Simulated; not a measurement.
A thermal frame of composition TiAl, cell Ti24Al24, held well above this temperature first [in the run: it was liquid; mean temperature 2159 K (target 2160 K); density 3.11 g/cm³, volume +17 % from the start cell's; mean pressure -1.9 GPa against a target of 0], from MD with PBE at 2160 K. Method: r2SCAN (plane waves, PAW).

* **plane-wave cutoff**: 500 eV
* **k-points**: one point, (1/4, 1/4, 1/4)
* **Fermi-Dirac width**: 0.186 eV
* **spin**: not polarised; no spin-orbit coupling

A check of the k-sampling: on the last frame of the same run a denser mesh moved the PBE forces by 0.035 eV/Å rms, the static pressure by 0.02 GPa and the free energy by 1 meV/atom.

```xyz
48
Lattice="9.8587 0.0000 0.0000 0.0000 9.8587 0.0000 0.0000 0.0000 9.8587" Properties=species:S:1:pos:R:3:forces:R:3 pbc="T T T"
Ti    2.4014    6.9839    7.7141   0.039   0.934  -0.071
Ti   -0.6629    8.0894   -1.3007  -0.043  -1.061   0.086
Ti    4.6305   -0.5550    7.5823  -1.291   0.541   0.591
Ti   -2.7250   -1.8020   -6.2285  -0.084  -0.194   1.171
Ti    0.3344    2.7354    6.1802   0.365  -1.211   1.427
Ti    5.4891    6.3474    8.2189   0.450   0.091  -0.329
Ti    0.5357   10.0945    7.0638   0.706  -0.290  -0.751
Ti   11.5366   -0.1970    3.2136  -1.607   0.036  -1.086
Ti   -4.7494    4.2644    4.6337  -0.195  -1.442   1.633
Ti    4.0084    6.1257    0.6449  -0.410   1.500  -1.526
Ti    7.6277    4.8427    3.0173  -0.204  -0.316  -0.126
Ti   -1.1687    3.2813    8.8253   0.818  -0.311  -0.511
Ti    6.1685    3.1350    7.4538  -0.624   0.656   1.077
Ti   -2.2056    0.9211    6.9199   1.681   0.764   1.160
Ti    1.7132    7.6947    1.2171  -0.458  -0.524  -0.147
Ti    2.4248    6.4230    3.8766   0.087   0.987  -1.576
Ti    2.4371    9.1672   -0.8292  -0.697  -0.512   0.513
Ti    1.7382    3.3065    3.5633   1.009  -0.162   0.027
Ti    4.6195    9.0050    2.5298  -0.435  -0.867  -0.022
Ti    4.6194    3.0906   12.0094  -0.619   0.591   0.495
Ti    5.4908    0.6965    5.4911   1.959   0.383  -0.643
Ti   -0.2853   -2.9100    2.7920   0.530  -0.582   1.364
Ti    7.2735    6.8198   10.9325  -0.341   0.688   1.222
Ti   -0.0709    7.5326    5.6671  -0.117   0.148   0.045
Al   -1.1591    9.1680   11.7068   0.427   0.813  -1.064
Al    7.4255    5.6725    6.0226  -0.323   0.427  -0.007
Al    6.8925   12.2537    0.5408   0.061  -2.630  -0.345
Al    3.2470    4.4895    8.2953   1.103  -0.446   0.986
Al    2.6257    5.0556    5.9809  -0.717  -1.068  -0.707
Al    8.9281    0.7142    4.2175   0.828  -0.334   1.142
Al    1.9931   14.3667   10.5831  -0.816  -0.754   0.832
Al    9.8227   -4.4434    7.6519   0.297   0.013  -0.450
Al    3.5440    1.0588    0.7418   0.434  -0.195   0.893
Al   10.3646    2.0211    1.4553   0.060   0.554   0.378
Al    3.6992    2.3457    6.8390  -0.282  -0.475  -1.714
Al   -2.8939   11.6403    3.0122  -1.296  -0.489   0.270
Al    9.2927    5.4007   10.5414   1.015  -0.799  -0.839
Al    3.6846    1.3144    3.8999  -0.635   1.438  -0.293
Al    5.1412    6.0909    2.9210   0.665   0.800  -0.362
Al   -3.0847    8.4205    6.7188   1.454  -1.881  -0.596
Al    6.2702    8.8030    9.8381  -0.378   0.875  -0.937
Al    9.8119   -5.1592    4.8424  -0.180   2.657  -0.814
Al    2.0792   11.8630    8.6808  -1.582   0.215   0.351
Al    6.1140   -5.3006    0.6799  -0.168   1.646  -1.634
Al    9.3607    0.5969   -0.3363  -0.130   0.631  -0.827
Al    7.5603    3.1176    5.2460   0.364  -0.596  -0.333
Al    4.8383    7.0864    5.3130   0.209  -0.128   0.873
Al    3.2060    8.9758   15.0321  -0.931  -0.121   1.174
```

The free energy on this k-sampling (the code's own zero, frozen cores included) is -73064.3 eV and the static pressure (no kinetic part) comes out as -5.39 GPa. The rms force component is 0.868 eV/Å. The largest force is 2.78 eV/Å on atom 42.
